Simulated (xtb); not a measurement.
C2H3BF2O, SMILES FB1OC[C@H]1F. All values are semi-empirical tight-binding results from xtb (GFN2-xTB unless named), good for trends rather than for accurate numbers. Coordinates come from a GFN2-xTB optimisation. The structure was generated by enumeration; whether it is a known compound was not checked.

Computed properties:
```
Item                                                  Result
---------------------------------------------  -------------
orbital gap                                          5.56 eV
dipole moment                                         2.41 D
zero-point energy                              35.4 kcal/mol
G − E(el) at 298.15 K (modified RRHO)          17.1 kcal/mol
static polarisability (D4 model)                  40.0 bohr³
solvation energy, GFN2-xTB/ALPB(water)         -2.3 kcal/mol
solvation energy, GFN2-xTB/ALPB(acetonitrile)  -3.8 kcal/mol
```

Question: Give the IR lines (harmonic; lines under 4 % of the strongest left out, lines within 3 cm⁻¹ merged). (An estimate is asked for; the answer gives what the named calculation found.)

Answer: ν (cm⁻¹): 313 (w), 571 (m), 1006 (w), 1037 (w), 1097 (w), 1110 (w), 1134 (w), 1149 (m), 1241 (w), 1412 (vs), 1448 (m), 2988 (w) (against the strongest line: vs over 80 %, s over 45 %, m over 15 %, w over 4 %, vw less)
